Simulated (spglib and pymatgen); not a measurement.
Space group Pm-3m (No. 221); a = b = c = 4.9175 Å, α = β = γ = 90.00°

| atom | site | symmetry | x | y | z |
|---|---|---|---|---|---|
| Ca | 1a | m-3m | 0.0000 | 0.0000 | 0.0000 |
| Pb | 3c | 4/mm.m | 0.0000 | 0.5000 | 0.5000 |

Q: How many optical modes are there at Γ, of which symmetry, and which show in IR and Raman spectra?

A: Point group m-3m, 4 atoms in the primitive cell, 12 modes. Γ = 3T1u + T2u. Acoustic: T1u. IR active: 2T1u. Raman active: none. Silent: T2u. (Labels as in phonopy's character tables, standard setting.)

Q: Can this crystal be polar, piezoelectric or chiral, and how many independent tensor components has it?

A: 
```
Quantity                                                                               Result
------------------------  -------------------------------------------------------------------
Point group                                                                              m-3m
Centre of inversion                                                                       yes
Chiral (Sohncke) group                                                                     no
Spontaneous polarisation                                                            forbidden
Dielectric tensor                                       1 independent; non-zero ε11, ε22, ε33
Piezoelectric tensor                                                                 all zero
Elastic tensor            3 independent; non-zero C11, C12, C13, C22, C23, C33, C44, C55, C66
```

(Cartesian frame: a along x, b in the xy plane; Voigt indices.)

Coordinates from mp-20549 of the Materials Project (computed, not measured). By spglib and pymatgen, symprec 0.01 Å.
